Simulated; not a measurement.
Input file for the program: U-CCSD(T)/cc-pVQZ on C2H2 (SMILES [C]=C), 2S+1 = 1, a spin state set in the input, which need not be the lowest.

Input for the program:
```yaml
crystal:
  periodic: [false, false, false]
  atoms:
    - {symbol: C, position_ang: [0.81632858, -0.00915244, -0.00005499]}
    - {symbol: C, position_ang: [-0.47443461, 0.00531922, 0.00003196]}
    - {symbol: H, position_ang: [-1.01517448, 0.94868508, -0.00061298]}
    - {symbol: H, position_ang: [-1.03618930, -0.92568578, 0.00075116]}
basis:
  gaussian:
    orbitals: cc-pVQZ
correlation: {method: ccsd_t, electrons: outside_noble_gas}
scf: {omitted_lower_state_checks: [cluster_reference]}
magnetization: {spin_polarized: true, initial_magnetization: 0}
```

The log:

```
WARN dft: RAYON_NUM_THREADS=1 ignored (pool sized by the plan → 1); use --threads N
Functional definition: HF
these checks for a lower state are left out or cut short: cluster_reference
integrals: 0.84 GiB planned
990 factors; integrals over basis functions are off by at most 7.9e-4 eV
mean field: 0.45 GiB planned
mean field evaluation 1: about -2088.2431 eV, gradient 1.6e1 eV
mean field evaluation 2: about -2088.2444 eV, gradient 1.6e1 eV
mean field evaluation 4: about -2089.7563 eV, gradient 1.9e0 eV
mean field evaluation 8: about -2089.8032 eV, gradient 1.1e-3 eV
mean field evaluation 16: about -2089.8205 eV, gradient 4.9e-3 eV
mean field evaluation 32: about -2089.7715 eV, gradient 6.6e-1 eV
mean field -2089.82055057 eV, -76.7994887023 hartree, gradient 2.0e-6 eV, S^2 0.156651; 4 other end points of the search recorded, 0 dependent functions left out
2 core orbitals not correlated
reference -2089.82055057 eV, -76.7994887023 hartree; 5, 5 occupied and 163, 163 virtual orbitals, 990 factors
second order -8.04360106 eV of doubles, -0.00000000 eV of singles
coupled cluster: 2.19 GiB planned
cycle   1  -8.32441076 eV  change   -2.8e-1 eV  update   7.7e-2
cycle   2  -8.60144346 eV  change   -2.8e-1 eV  update   3.4e-2
cycle   3  -8.69356963 eV  change   -9.2e-2 eV  update   2.5e-2
cycle   4  -8.71029577 eV  change   -1.7e-2 eV  update   1.8e-2
cycle   5  -8.74779344 eV  change   -3.7e-2 eV  update   1.4e-2
cycle   6  -8.77390103 eV  change   -2.6e-2 eV  update   7.8e-3
cycle   7  -8.77638286 eV  change   -2.5e-3 eV  update   2.8e-3
cycle   8  -8.77898395 eV  change   -2.6e-3 eV  update   1.0e-3
cycle   9  -8.77839401 eV  change    5.9e-4 eV  update   4.0e-4
cycle  10  -8.77829904 eV  change    9.5e-5 eV  update   1.1e-4
cycle  11  -8.77834256 eV  change   -4.4e-5 eV  update   4.0e-5
cycle  12  -8.77831329 eV  change    2.9e-5 eV  update   1.6e-5
cycle  13  -8.77830389 eV  change    9.4e-6 eV  update   5.9e-6
cycle  14  -8.77829663 eV  change    7.3e-6 eV  update   2.1e-6
coupled cluster: 2.20 GiB planned
perturbative correction -0.41796169 eV, -0.0153598089 hartree
Total energy: -2099.01680889 eV, -77.1374449621 hartree
Checks for a lower state left out: cluster_reference
```

Self-consistency was reached. Its determinant has ⟨S²⟩ = 0.16, a mixture of spin states.

Cost: about 40 core-seconds (a rough figure).
